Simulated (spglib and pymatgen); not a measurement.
A powder of VFe2(CuO2)3 is trigonal.

Simulated powder pattern, Co Kα, λ = 1.79026 Å (kinematic, ideal powder, no thermal factors, no anomalous dispersion; the 18 strongest lines at most, above 1 %, up to 2θ = 90°):

```tsv
2θ (°)	I/Imax (%)
36.12	29
39.93	9.7
41.34	100
46.63	37
55.42	1.5
64.50	30
71.54	25
76.22	20
76.64	4.2
82.86	16
86.13	11
89.81	6.1
```

Question: Assign Miller indices and find the cell.

Answer: Centring P, a = b = 3.063 Å, c = 17.324 Å, α = β = 90.00°, γ = 120.00°. Lines: 36.12° (0006), 39.93° (1 0 -1 1)+(0 1 -1 1), 41.34° (0 1 -1 2)+(1 0 -1 2), 46.63° (1 0 -1 4)+(0 1 -1 4), 55.42° (0009), 64.50° (0 1 -1 8)+(1 0 -1 8), 71.54° (1 1 -2 0), 76.22° (1 0 -1 10)+(0 1 -1 10), 76.64° (0 0 0 12)+(1 1 -2 4), 82.86° (1 1 -2 6), 86.13° (2 0 -2 2)+(0 2 -2 2), 89.81° (0 2 -2 4)+(1 0 -1 12). The structure behind the pattern has space group P-3m1 (No. 164); the lines alone need not fix it.

Structure: Materials Project mp-1216357, relaxed with DFT. Analysis: spglib and pymatgen, 0.01 Å.
